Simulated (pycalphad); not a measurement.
All values are pycalphad results on the COST 507 light-alloy database (1999) (1 atm), not direct measurements. These are 1990s assessments: newer ones move some temperatures and phases. Kinetics are ignored, which matters at the lower temperatures.

Molar enthalpy of Ti-29.33Ta (at.%) in equilibrium (SER reference):

```csv
T (°C),H (kJ/mol),phases
3227,142.34,liquid
3027,133.35,liquid
2827,124.36,liquid
2627,115.38,liquid
2427,106.43,liquid
2227,97.53,liquid
2127,93.10,liquid
2027,88.69,liquid
1827,61.56,bcc
1727,57.86,bcc
1627,54.27,bcc
1427,47.46,bcc
1227,41.05,bcc
1027,34.97,bcc
827,29.11,bcc
627,21.81,bcc + hcp
427,12.21,hcp + bcc
227,5.66,hcp + bcc
```

Cooling from 2027 °C to 1827 °C, across the freezing range, releases 27.1 kJ/mol, or 312 J/g. The slope is 44 J/(mol K) in the liquid and 37 J/(mol K) just below the solidus, where it includes any heat of precipitation. Liquidus 2003 °C, solidus 1886 °C. Changes were sought between steps of 100 K, so a narrower field can be missed.
